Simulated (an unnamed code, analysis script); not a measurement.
# CrTe4Au: E(q) by the generalised Bloch theorem, part 2 of 2

Wanted: E(q) and the moments of CrTe4Au along a path through the zone.

unnamed code; PBEsol with U = 3.5 eV on Cr d (ortho-atomic projectors), PAW set soft_1 (files made for PBE).

So far. Step 2 (Starting state): The run ends ferromagnetic on the main sites, with smaller opposed moments on others, with a net moment of 3.10 μB a cell. With one Cr atom carrying the moment, parallel order of its images is forced by the cell, not found. Step 3 (The same state on a denser mesh): The run ends ferromagnetic on the main sites, with smaller opposed moments on others, with a net moment of 3.08 μB a cell, against 3.10 μB on the first mesh.

## Step 4: q = (0, 0, 0)

Level of this step: unnamed-code DFT, spin spiral by the generalised Bloch theorem, no spin-orbit coupling; PBEsol+U, PAW set soft_1; PAW set soft_1 (unnamed code).

The reference is the same input at q = 0, so that basis and exchange-correlation form match those at other q. Every q is chosen so that q/2 is a mesh vector: every spiral then samples the k-points of q = 0, and much mesh noise cancels.

Contents of input.yaml:

```yaml
crystal:
  lattice:
    - [5.6078991734, 0.0, 0.0]
    - [0.0, 4.04164281, 0.0]
    - [-0.1448778543, 0.0, 7.5716833563]
  atoms:
    - { symbol: Cr, position: [0.0, 0.5, 0.5], spin: 3.51, spin_axis: [1.0, 0.0, 0.0] }
    - { symbol: Te, position: [0.78514469, 0.5, 0.16999537] }
    - { symbol: Te, position: [0.70268527, 0.0, 0.61605974] }
    - { symbol: Te, position: [0.21485531, 0.5, 0.83000463] }
    - { symbol: Te, position: [0.29731473, 0.0, 0.38394026] }
    - { symbol: Au, position: [0.0, 0.0, 0.0] }
kpoints:
  mp_grid: { grid: [8, 8, 4] }
hamiltonian:
  xc: pbesol
  hubbard:
    projectors: ortho-atomic
    sites: [{ species: Cr, l: d, u_eff: 3.5 }]
  pseudopotentials: { kind: paw, paw: { folder: soft_1 }, xc_functional: pbe }
scf:
  occupations: { method: fermi_dirac, width: 0.05 }
  max_iter: 120
  convergence: { dr2_threshold: 1.0e-08 }
basis:
  ecutwfc: 420.0
magnetization:
  noncollinear: true
  spin_spiral: { q: [0.0, 0.0, 0.0] }
checkpoint:
  read: start
```

Command:

```sh
> dft run input.yaml --threads 4 --pin off --max-ram 11264MiB --backend cpu --events-out ev --progress --plain --runs-dir out
```

Numbers of over 12 decimals in the logs are rounded to 6 here.

Log:

```text
Warning: magnetization.spin_spiral: disabling space-group detection — beside a Hubbard shell, its report or a lock it is not worked out which of the operations that keep the spiral keep those too, and one that does not would average them into another order's, and files of the run's orbitals state none, so no spatial operation reduces the k-mesh or symmetrises the density; of a planar spiral with no Hubbard correction or report and no files of its own orbitals, on a mesh that holds points beside their negatives, k and −k, whose spinors are each other's conjugates with the components exchanged, are solved as one point, and the moment along z is held at nought; [rest of the remark cut]
Warning: checkpoint.read: spin treatment differs: saved collinear, current noncollinear; the saved charge density seeds this run and the saved magnetisation is carried along the axis that this deck's starting moments share; the saved density holds an absolute magnetisation of 4.7e0 μB; saved orbitals are not carried; the saved PAW projector densities are carried along that axis; the saved DFT+U occupations are carried along that axis
Warning: checkpoint.read: magnetization.spin_spiral differs: saved none, current q = [0, 0, 0]; the saved state is no spin spiral's: the SCF starts from none of its orbitals and from its density, each atom's moment turned about z as a whole to its place on this deck's spiral. A spiral's own state at q: [0, 0, 0] serves better
[...]
Crystal: 6 atoms, lattice volume = 171.613 Å³
Basis set: ecut = 420 eV, 3389 PW (Γ)
Bands: 118, of which v1, the nominal top of the filled ones, is band 97 counted from 1 (96 counted from 0)
Symmetry: 1 space group operations
k-points: 256
Spin spiral: q = (0, 0, 0) of the reciprocal vectors; moments are told in the frame that turns with it, a site's in that at the site
[...]
SCF iter   1: F=—  HF=-43963.103002 eV  |F-HF|=—  |Δ(HF+E_count)|=         —  Δρ=1.31e-4  dr2=4.51e-5  dr2_m=5.57e-6  ethr=2.31e-7  |M|=3.09e0 ∫|m|=4.72e0 μB  |m|>n=0.0e0 m-floor=0.0e0 τ_xc=6.5e-15 mc-row=0.0e0  β_m=0.30  ⟨swp⟩=4.3  Hψ=198915  notcnv=0
[...]
spin=Noncollinear: Kerker preconditioning applied to the charge; magnetization (m_x, m_y, m_z) channels mix plain (no charge-response kernel on spin).
SCF iter   2: F=—  HF=-43963.103002 eV  |F-HF|=—  |Δ(HF+E_count)|=   4.42e-7  Δρ=9.76e-5  dr2=2.70e-5  dr2_m=3.25e-6  ethr=4.64e-8  |M|=3.09e0 ∫|m|=4.72e0 μB  |m|>n=0.0e0 m-floor=0.0e0 τ_xc=9.0e-8 mc-row=0.0e0  β_m=0.65  ⟨swp⟩=1.0  Hψ=30208  notcnv=0
[...]
SCF iter   8: F=-43963.103004 eV  HF=-43963.103004 eV  |F-HF|=3.35e-10  |Δ(HF+E_count)|=  7.57e-10  Δρ=5.52e-7  dr2=1.54e-9  dr2_m=4.28e-11  ethr=1.03e-11  |M|=3.09e0 ∫|m|=4.72e0 μB  |m|>n=0.0e0 m-floor=0.0e0 τ_xc=4.5e-9 mc-row=0.0e0  ⟨swp⟩=2.3  Hψ=55755  notcnv=0
SCF 1 converged in 8 iterations: F = -43963.103004 eV  dr2 = 1.54e-9
[...]
SCF converged after 8 iterations
Magnetization: |M| = 3.0855 μB,  M = (+3.0855, +0.0000, +0.0000) μB
Absolute magnetization: 4.7213 μB (∫|m|, with the PAW one-centre terms)
  site 0: m = (+3.5100, +0.0000, +0.0000) μB, |m| = 3.5100 μB  (R = 1.14 Å)
  site 1: m = (-0.0762, +0.0000, -0.0000) μB, |m| = 0.0762 μB  (R = 1.11 Å)
  site 2: m = (-0.1574, -0.0000, -0.0000) μB, |m| = 0.1574 μB  (R = 1.14 Å)
  site 3: m = (-0.0762, +0.0000, -0.0000) μB, |m| = 0.0762 μB  (R = 1.11 Å)
  site 4: m = (-0.1574, +0.0000, -0.0000) μB, |m| = 0.1574 μB  (R = 1.14 Å)
  site 5: m = (+0.0016, -0.0000, -0.0000) μB, |m| = 0.0016 μB  (R = 1.11 Å)
Free energy (F): -43963.103004 eV
[...]
Internal energy: -43963.093090 eV  (E = F + TS)
E sigma→0 (E₀):  -43963.098047 eV
Entropy (-TS):   -0.009914 eV (-1.652 meV/atom)
Fermi energy:    9.825096 eV
[...]
```

The job ended after 6.9 min (4 threads of Arm Neoverse V2, shared host; peak memory 8.9 GiB).

The largest moment is 3.51 μB, against 3.51 μB in the collinear run.

## Step 5: q = (-0.5, 0, 0)

Only q changes. The cell stays that of the crystal, since the generalised Bloch theorem carries the rotation from cell to cell.

input.yaml: that of step 4 with these lines changed.

```diff
@@ -28,3 +28,3 @@
   noncollinear: true
-  spin_spiral: { q: [0.0, 0.0, 0.0] }
+  spin_spiral: { q: [-0.5, 0.0, 0.0] }
 checkpoint:
```

Log:

```text
[...]
Crystal: 6 atoms, lattice volume = 171.613 Å³
Basis set: ecut = 420 eV, 3389 PW (Γ)
Bands: 118, of which v1, the nominal top of the filled ones, is band 97 counted from 1 (96 counted from 0)
Symmetry: 1 space group operations
k-points: 256
[...]
SCF iter  11: F=-43963.161774 eV  HF=-43963.161774 eV  |F-HF|=1.31e-10  |Δ(HF+E_count)|=  1.46e-11  Δρ=1.67e-7  dr2=2.34e-10  dr2_m=1.19e-12  ethr=1.35e-12  |M|=3.38e0 ∫|m|=4.79e0 μB  |m|>n=0.0e0 m-floor=0.0e0 τ_xc=7.1e-3 mc-row=0.0e0  ⟨swp⟩=1.0  Hψ=80446  notcnv=0
SCF 1 converged in 11 iterations: F = -43963.161774 eV  dr2 = 2.34e-10
[...]
SCF converged after 11 iterations
an eigenvalue changed by more than its tolerance at an iteration that met the thresholds in force, so the SCF went on 2 times: the last check was not made
the last check of whether an eigenvalue changes by more than its tolerance under the output density was not made (no_room)
Magnetization: |M| = 3.3846 μB,  M = (+3.3846, +0.0000, -0.0000) μB
Absolute magnetization: 4.7965 μB (∫|m|, with the PAW one-centre terms)
  site 0: m = (+3.5559, +0.0000, -0.0000) μB, |m| = 3.5559 μB  (R = 1.14 Å)
  site 1: m = (-0.0546, +0.0437, +0.0000) μB, |m| = 0.0700 μB  (R = 1.11 Å)
  site 2: m = (-0.0977, +0.1321, +0.0000) μB, |m| = 0.1644 μB  (R = 1.14 Å)
  site 3: m = (-0.0546, -0.0437, +0.0000) μB, |m| = 0.0700 μB  (R = 1.11 Å)
  site 4: m = (-0.0977, -0.1321, +0.0000) μB, |m| = 0.1644 μB  (R = 1.14 Å)
  site 5: m = (-0.0016, -0.0000, -0.0000) μB, |m| = 0.0016 μB  (R = 1.11 Å)
Free energy (F): -43963.161774 eV
[...]
Internal energy: -43963.151972 eV  (E = F + TS)
E sigma→0 (E₀):  -43963.156873 eV
Entropy (-TS):   -0.009802 eV (-1.634 meV/atom)
Fermi energy:    9.887729 eV
[...]
```

The job ended after 11 min (4 threads; peak memory 8.3 GiB; 42 min of CPU time).

The energy of the cell lies 58.8 meV below that at q = 0, and the largest moment is 3.56 μB against 3.51 μB.

## Step 6: q = (-0.25, 0, 0)

input.yaml: that of step 5 with these lines changed.

```diff
@@ -28,3 +28,3 @@
   noncollinear: true
-  spin_spiral: { q: [-0.5, 0.0, 0.0] }
+  spin_spiral: { q: [-0.25, 0.0, 0.0] }
 checkpoint:
```

Log:

```text
[...]
Crystal: 6 atoms, lattice volume = 171.613 Å³
Basis set: ecut = 420 eV, 3389 PW (Γ)
Bands: 118, of which v1, the nominal top of the filled ones, is band 97 counted from 1 (96 counted from 0)
Symmetry: 1 space group operations
k-points: 256
[...]
site 3: m = (-0.0703, -0.0213, -0.0000) μB, |m| = 0.0735 μB  (R = 1.11 Å)
  site 4: m = (-0.1355, -0.0791, -0.0000) μB, |m| = 0.1569 μB  (R = 1.14 Å)
  site 5: m = (-0.0007, +0.0000, +0.0000) μB, |m| = 0.0007 μB  (R = 1.11 Å)
Free energy (F): -43963.128483 eV
[...]
Internal energy: -43963.118302 eV  (E = F + TS)
E sigma→0 (E₀):  -43963.123392 eV
Entropy (-TS):   -0.010181 eV (-1.697 meV/atom)
Fermi energy:    9.886720 eV
[...]
[key lines of the parts left out:]
SCF converged after 8 iterations
Magnetization: |M| = 3.2038 μB,  M = (+3.2038, -0.0000, +0.0000) μB
```

The job ended after 7.7 min (4 threads; peak memory 9.1 GiB).

The energy of the cell lies 25.5 meV below that at q = 0, and the largest moment is 3.53 μB against 3.51 μB.

## Step 7: q = (0, 0.25, 0)

input.yaml: that of step 6 with these lines changed.

```diff
@@ -28,3 +28,3 @@
   noncollinear: true
-  spin_spiral: { q: [-0.25, 0.0, 0.0] }
+  spin_spiral: { q: [0.0, 0.25, 0.0] }
 checkpoint:
```

Log:

```text
[...]
Crystal: 6 atoms, lattice volume = 171.613 Å³
Basis set: ecut = 420 eV, 3389 PW (Γ)
Bands: 118, of which v1, the nominal top of the filled ones, is band 97 counted from 1 (96 counted from 0)
Symmetry: 1 space group operations
k-points: 256
[...]
site 3: m = (-0.0841, +0.0000, +0.0000) μB, |m| = 0.0841 μB  (R = 1.11 Å)
  site 4: m = (-0.1058, +0.0000, +0.0000) μB, |m| = 0.1058 μB  (R = 1.14 Å)
  site 5: m = (-0.0019, +0.0000, -0.0000) μB, |m| = 0.0019 μB  (R = 1.11 Å)
Free energy (F): -43963.105208 eV
[...]
Internal energy: -43963.095917 eV  (E = F + TS)
E sigma→0 (E₀):  -43963.100562 eV
Entropy (-TS):   -0.009291 eV (-1.548 meV/atom)
Fermi energy:    9.880641 eV
[...]
[key lines of the parts left out:]
SCF converged after 12 iterations
Magnetization: |M| = 3.2275 μB,  M = (+3.2275, -0.0000, -0.0000) μB
```

Wall time 10 min (4 threads); peak memory 9.9 GiB; 41 min of CPU time.

The energy of the cell lies 2.20 meV below that at q = 0, and the largest moment is 3.52 μB against 3.51 μB.

## Step 8: q = (0, 0.5, 0.5)

input.yaml: that of step 7 with these lines changed.

```diff
@@ -28,3 +28,3 @@
   noncollinear: true
-  spin_spiral: { q: [0.0, 0.25, 0.0] }
+  spin_spiral: { q: [0.0, 0.5, 0.5] }
 checkpoint:
```

Log:

```text
[...]
SCF iter   9: F=—  HF=-43963.108893 eV  |F-HF|=—  |Δ(HF+E_count)|=   9.47e-8  Δρ=3.81e-6  dr2=9.49e-8  dr2_m=4.76e-9  ethr=5.31e-10  |M|=3.55e0 ∫|m|=4.53e0 μB  |m|>n=0.0e0 m-floor=0.0e0 τ_xc=9.8e-3 mc-row=0.0e0  β_m=0.98  ⟨swp⟩=2.0  Hψ=37693  notcnv=0  defer=14
SCF iter  10: F=—  HF=-43963.108893 eV  |F-HF|=—  |Δ(HF+E_count)|=   3.07e-8  Δρ=3.75e-6  dr2=3.80e-8  dr2_m=2.17e-9  ethr=9.78e-11  |M|=3.55e0 ∫|m|=4.53e0 μB  |m|>n=0.0e0 m-floor=0.0e0 τ_xc=9.8e-3 mc-row=0.0e0  β_m=0.99  ⟨swp⟩=2.0  Hψ=43188  notcnv=0  defer=14
```

Run time: 8.5 min. Hardware: 4 threads; peak memory 9.9 GiB.

The run was cut off at the time left to it in the session, and no result is taken from it.

The other 3 runs of this kind were made alike; their results stand in the table below.

## Step 9: Side runs that gave no result

| changed | outcome |
| --- | --- |
| none (memory cap of the command) | refused or stopped by the program |

## Step 10: E(q)

```
q (reciprocal lattice)  path length (1/Å)  E(q) − E(0) (meV a magnetic atom)  |m| Cr no. 1 (μB)
             (0, 0, 0)              0.000                               0.00               3.51
          (0, 0.25, 0)              0.389                              -2.20               3.52
           (0, 0.5, 0)              0.777                              -8.06               3.52
        (0, 0.25, 0.5)              1.581                              -8.00               3.53
           (0, 0, 0.5)              1.970                             -11.30               3.52
             (0, 0, 0)              2.384                               0.00               3.51
         (-0.25, 0, 0)              2.665                             -25.48               3.53
          (-0.5, 0, 0)              2.945                             -58.77               3.56
```

## Step 11: Outcome

- lowest point with a result: q = (-0.5, 0, 0), -58.8 meV a magnetic atom from q = 0
- highest point with a result: 0 meV a magnetic atom

**Reading.** The state at q = (-0.5, 0, 0) lies 58.8 meV a magnetic atom below the ferromagnetic start, so that start is not the lowest state; a flat spiral with q made of halves, on one magnetic atom a cell, is a collinear order of a doubled cell. The moments change by at most 2 % from their size at q = 0, so they are nearly rigid. No spin model is given, since the shells that these points fix do not link the atoms in all directions. Points of the path without a result: 1. They can lie above or below those tabled. The 8 spiral runs took 72 min of wall time, added up. The state has partly filled levels, and there a U can create or enlarge moments. The mesh is modest for this system and can leave errors of some meV. Energies are free energies at a smearing of 0.05 eV, and with partly filled levels differences shift, at times strongly, as the smearing goes to zero.

[Logs and program files are shortened in this print: banners, set-up blocks, solver, clock and traceback lines can be left out without a mark of their own.]

[Logs are printed without paths, hosts, clocks, repeated set-up lines and the standing remarks that a program may print on its own settings, such as how far it seeks lower states.]

[Hosts, paths, dates, database ids (printed as entryN), source tags and the programs' standing remarks are cut or masked in the printed files.]
